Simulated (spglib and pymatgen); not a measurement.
Simulated powder pattern, Cu Kα, λ = 1.54184 Å (kinematic, ideal powder, no thermal factors, no anomalous dispersion; the 14 strongest lines at most, above 1 %, up to 2θ = 90°):

```
2θ (°)  I/Imax (%)
------  ----------
30.75           27
31.68          2.1
38.35          100
43.46          2.1
45.62           11
54.68           26
56.03           11
63.24          2.3
64.05          3.3
68.75           17
73.88           16
79.45          8.8
82.13          3.6
89.10          2.8
```

Task: Which structure gives this pattern?
A) Nb2AlC, P6₃/mmc (No. 194), a = b = 3.1226 Å, c = 13.9381 Å, α = β = 90.00°, γ = 120.00°
B) TiNbC2, R-3m, hexagonal axes (No. 166), a = b = 3.1304 Å, c = 15.2901 Å, α = β = 90.00°, γ = 120.00°
C) Nb2InC, P6₃/mmc (No. 194), a = b = 3.1938 Å, c = 14.4541 Å, α = β = 90.00°, γ = 120.00°
D) Nb2AsC, P6₃/mmc (No. 194), a = b = 3.3572 Å, c = 11.9320 Å, α = β = 90.00°, γ = 120.00°

Result: D, Nb2AsC, P6₃/mmc (No. 194), a = b = 3.3572 Å, c = 11.9320 Å, α = β = 90.00°, γ = 120.00°

Other candidates: Nb2AlC, DFT-relaxed, Materials Project mp-996162; TiNbC2, DFT-relaxed, Materials Project mp-1216707; Nb2InC, DFT-relaxed, Materials Project mp-19835.

Coordinates from mp-9989 of the Materials Project (computed, not measured). (spglib and pymatgen; tolerance 0.01 Å.)
